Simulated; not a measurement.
**Parameter sweep on ZrO₂ (Pbca, 24 atoms in the cell)**

```
CELL_PARAMETERS angstrom
      5.52120     0.00000     0.00000
      0.00000     9.85822     0.00000
      0.00000     0.00000     5.85540
ATOMIC_POSITIONS crystal
  Zr 0.13720 0.12890 0.90280
  Zr 0.63720 0.37110 0.09720
  Zr 0.36280 0.87110 0.40280
  Zr 0.86280 0.62890 0.59720
  Zr 0.86280 0.87110 0.09720
  Zr 0.36280 0.62890 0.90280
  Zr 0.63720 0.12890 0.59720
  Zr 0.13720 0.37110 0.40280
  O  0.81650 0.00950 0.85090
  O  0.31650 0.49050 0.14910
  O  0.68350 0.99050 0.35090
  O  0.18350 0.50950 0.64910
  O  0.18350 0.99050 0.14910
  O  0.68350 0.50950 0.85090
  O  0.31650 0.00950 0.64910
  O  0.81650 0.49050 0.35090
  O  0.46340 0.23140 0.88900
  O  0.96340 0.26860 0.11100
  O  0.03660 0.76860 0.38900
  O  0.53660 0.73140 0.61100
  O  0.53660 0.76860 0.11100
  O  0.03660 0.73140 0.88900
  O  0.96340 0.23140 0.61100
  O  0.46340 0.26860 0.38900
```

Base run A: PBEsol, default PAW files made with PBE run with an electronic-structure code, self-consistent single point.

Its settings: kpoints.mp_grid.grid = 6 3 5; hamiltonian.xc = pbesol; hamiltonian.pseudopotentials = {kind: paw} (the program's default PAW files); scf.occupations.method = methfessel_paxton; scf.occupations.width = 0.0037 Ry.

The starting cell was generated: these elements placed on a structure prototype, without a prior relaxation; it need not be a known phase or ordering of this composition. Its lattice was rescaled by a random factor within 2.5 % of one. The program's pressure includes its estimate of the finite-basis (Pulay) stress.

ΔF is the free energy per atom less that of run A. 

```tsv
run	scf.mixing.algorithm, scf.mixing.beta	ΔF (meV/atom)	pressure (GPa)	largest force (eV/Å)	gap on the mesh (eV)	iterations
A	default (the program chose MSR1), default	0.00	-1.14	0.536	3.736	8
B	anderson, 0.02	0.00	-1.14	0.536	3.736	14
C	anderson, 0.05	0.00	-1.14	0.536	3.736	13
D	anderson, 0.1	0.00	-1.14	0.536	3.736	12
E	anderson, 0.2	0.00	-1.14	0.536	3.736	10
F	anderson, 0.3	0.00	-1.14	0.536	3.736	9
G	anderson, 0.5	0.00	-1.14	0.536	3.736	8
H	anderson, 0.7	0.00	-1.14	0.536	3.736	8
I	anderson, 0.9	0.00	-1.14	0.536	3.736	8
J	anderson, 1	0.00	-1.14	0.536	3.736	8
```

Runs B, C, D, E, F, G, H, I, J gave the same state as A (within 1 meV/atom). The fewest iterations to that state were 8 (A, G, H, I, J); the most were 14.

Keys are those of the program.
